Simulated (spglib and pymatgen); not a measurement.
## SrPb3 structure problem

```
CELL_PARAMETERS angstrom
      5.00482     0.00000     0.00000
      0.00000     5.00482     0.00000
      0.00000     0.00000     5.00482
ATOMIC_POSITIONS crystal
  Sr 0.00000 0.00000 0.00000
  Pb 0.00000 0.50000 0.50000
  Pb 0.50000 0.00000 0.50000
  Pb 0.50000 0.50000 0.00000
```

Problem. Convert this structure to an XYZ file.

Solution. 
```xyz
4
Lattice="5.0048 0.0000 0.0000 0.0000 5.0048 0.0000 0.0000 0.0000 5.0048" Properties=species:S:1:pos:R:3 pbc="T T T"
Sr     0.0000     0.0000     0.0000
Pb     0.0000     2.5024     2.5024
Pb     2.5024     0.0000     2.5024
Pb     2.5024     2.5024     0.0000
```

Structure: Materials Project mp-21162, relaxed with DFT. By spglib and pymatgen, symprec 0.01 Å.
